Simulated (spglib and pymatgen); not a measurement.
This cell was written in a non-standard basis with a shifted origin.

```
LuPt
1.0
    4.68552    -8.45303     1.35130
    4.72683     5.33480     4.96294
    4.15734    -2.74685     4.95658
Lu Pt
4 4
Direct
  0.57074   0.56461   0.21059
  0.14982   0.78025   0.13151
  0.28638   0.78025   0.49495
  0.43418   0.56461   0.84715
  0.81123   0.08003   0.47010
  0.49603   0.26483   0.78530
  0.22453   0.08003   0.55680
  0.90933   0.26483   0.87200
```

### Question
Find the space group, the conventional cell and the occupied Wyckoff positions.

### Answer
Orthorhombic, point group mmm, Pearson symbol oP8; the primitive cell holds 8 atoms. Sites, in one of the equivalent choices of origin:

Space group Pnma (No. 62); a = 6.7703 Å, b = 4.4497 Å, c = 5.4402 Å, α = 90.00°, β = 90.00°, γ = 90.00°

```json
[
 {"atom": "Lu", "site": "4c", "symmetry": ".m.", "x": "0.1817", "y": "0.2500", "z": "0.6422"},
 {"atom": "Pt", "site": "4c", "symmetry": ".m.", "x": "0.0433", "y": "0.2500", "z": "0.1576"}
]
```

Coordinates from mp-1025438 of the Materials Project (computed, not measured). Analysis: spglib and pymatgen, 0.01 Å.
